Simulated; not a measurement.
**ZrPbO3 in P4mm**

```cif
data_O3PbZr
_chemical_formula_sum 'Zr1 Pb1 O3'
_space_group_name_H-M_alt 'P4mm'
_space_group_IT_number 99
_space_group_name_Hall 'P 4 -2'
_cell_length_a 4.16220
_cell_length_b 4.16220
_cell_length_c 4.32136
_cell_angle_alpha 90.000
_cell_angle_beta 90.000
_cell_angle_gamma 90.000
loop_
_atom_site_label
_atom_site_type_symbol
_atom_site_symmetry_multiplicity
_atom_site_Wyckoff_symbol
_atom_site_fract_x
_atom_site_fract_y
_atom_site_fract_z
_atom_site_occupancy
Zr1 Zr 1 b 0.50000 0.50000 0.44639 1
Pb1 Pb 1 a 0.00000 0.00000 0.01868 1
O1 O 1 b 0.50000 0.50000 0.90323 1
O2 O 2 c 0.00000 0.50000 0.36885 1
```

Question: Describe the stacking of atomic layers parallel to (110) and the surface mesh of an ideal cut.

Answer: Surface mesh 4.321 Å × 5.886 Å, angle 90.0°, area 25.44 Å². The stacking repeats (up to a lateral shift) every 2.943 Å. Layers (atoms within 0.1 Å grouped), per mesh:

```tsv
layer	height (Å)	atoms	formal charge	gap to next (Å)
1	0.00	O2	-4	1.47
2	1.47	Pb O Zr	+4	1.47
```

With formal charges Zr +4, Pb +2, O -2: every repeat unit of whole layers carries a dipole, Tasker type III (polar); the ideal cut needs charge compensation.

The structure was relaxed: PBE, not spin-polarised, no dispersion term. These elements were put into this structure type; it need not be a real phase. Worked out with spglib and pymatgen to 0.01 Å.
